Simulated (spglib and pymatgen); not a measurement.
Simulated powder pattern, Cu Kα1, λ = 1.54056 Å (kinematic, ideal powder, no thermal factors, no anomalous dispersion; the 14 strongest lines at most, above 1 %, up to 2θ = 90°):

```csv
2θ (°),I/Imax (%)
18.36,14
27.91,8.9
31.47,26
36.68,31
37.22,100
45.57,22
49.52,49
60.24,14
66.76,6.6
67.12,19
76.01,11
78.01,15
79.33,10
87.82,9.3
```

Problem. To which candidate does the pattern belong?
A. Y6RhI10, P-1 (No. 2), a = 7.6983 Å, b = 9.6133 Å, c = 9.7236 Å, α = 107.33°, β = 97.04°, γ = 104.74°
B. Y4Si5Rh9, R-3m, hexagonal axes (No. 166), a = b = 5.5112 Å, c = 33.4849 Å, α = β = 90.00°, γ = 120.00°
C. Y2(B2Rh3)3, P6/mmm (No. 191), a = b = 5.5738 Å, c = 8.5200 Å, α = β = 90.00°, γ = 120.00°
D. Y2P7Rh12, P-3 (No. 147), a = b = 9.5197 Å, c = 3.8614 Å, α = β = 90.00°, γ = 120.00°

Solution. C, Y2(B2Rh3)3, P6/mmm (No. 191), a = b = 5.5738 Å, c = 8.5200 Å, α = β = 90.00°, γ = 120.00°

Other candidates: Y4Si5Rh9, DFT-relaxed, Materials Project mp-569280; Y6RhI10, DFT-relaxed, Materials Project mp-1207685; Y2P7Rh12, DFT-relaxed, Materials Project mp-1216134.

The structure is the DFT-relaxed one (GGA, GGA+U or r2SCAN) of Materials Project entry mp-1216181. By spglib and pymatgen, symprec 0.01 Å.
